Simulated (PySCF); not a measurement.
C4H5BO2.

```xyz
12

C     -0.3661     2.6817     0.0000
C      0.5856     1.7390     0.0000
B      0.2423     0.2260     0.0000
O     -1.0417    -0.2996     0.0000
C     -0.8831    -1.6649     0.0000
C      0.4229    -1.9667     0.0000
O      1.1641    -0.8084     0.0000
H     -1.4288     2.4125     0.0000
H     -0.1307     3.7523     0.0000
H      1.6387     2.0452     0.0000
H     -1.7733    -2.2911     0.0000
H      0.9484    -2.9198     0.0000
```
Charge 0, spin multiplicity 1.

Geometry optimised at ωB97X-D3(BJ)/def2-SVP. The structure was generated by enumeration, and PubChem lists no compound with its InChIKey, so it may never have been made. Other conformers were not sampled.

Level of theory: PBE/pcSseg-1 in PySCF. Non-relativistic, no solvent.

Question: Give the absolute GIAO shielding of each atom: isotropic value and principal components (ppm). (Estimate from the structure and the level; the computed values follow.)

Answer: 
```
atom  σ(iso)    σ11   σ22    σ33   span
----  ------  -----  ----  -----  -----
C1      35.8  -85.9  34.6  158.8  244.8
C2      47.7  -66.0  37.8  171.3  237.4
B3      68.0   51.5  68.8   83.7   32.2
O4      97.9  -58.6  71.8  280.4  339.0
C5      41.5  -38.8  62.0  101.4  140.2
C6      41.3  -39.1  62.3  100.5  139.6
O7      90.0  -64.3  62.2  272.0  336.3
H8      24.4   21.5  23.2   28.5    7.0
H9      24.8   22.2  24.5   27.9    5.7
H10     24.8   22.9  23.9   27.6    4.7
H11     24.2   22.3  24.7   25.5    3.2
H12     24.2   22.4  24.7   25.3    2.9
```
